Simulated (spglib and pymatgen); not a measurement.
## BaGe₂S₅ in Fd-3m

Space group Fd-3m, origin choice 1 (No. 227); a = b = c = 15.092 Å, α = β = γ = 90.00°

```
atom  site  symmetry       x       y       z
----  ----  --------  ------  ------  ------
Ba     16c      .-3m  0.1250  0.1250  0.1250
Ge     32e       .3m  0.4169  0.4169  0.4169
S      48f      2.mm  0.0000  0.0000  0.3270
S      32e       .3m  0.3346  0.3346  0.3346
```

Task: Decompose the zone-centre vibrations into irreducible representations and say which are IR or Raman active.

Result: Point group m-3m, 32 atoms in the primitive cell, 96 modes. Γ = 3A1g + 3Eg + 4T1g + 7T2g + 4A2u + 4Eu + 9T1u + 5T2u. Acoustic: T1u. IR active: 8T1u. Raman active: 3A1g + 3Eg + 7T2g. Silent: 4T1g + 4A2u + 4Eu + 5T2u. (Labels as in phonopy's character tables, standard setting.)

Coordinates from mp-28710 of the Materials Project (computed, not measured). Analysis: spglib and pymatgen, 0.01 Å.
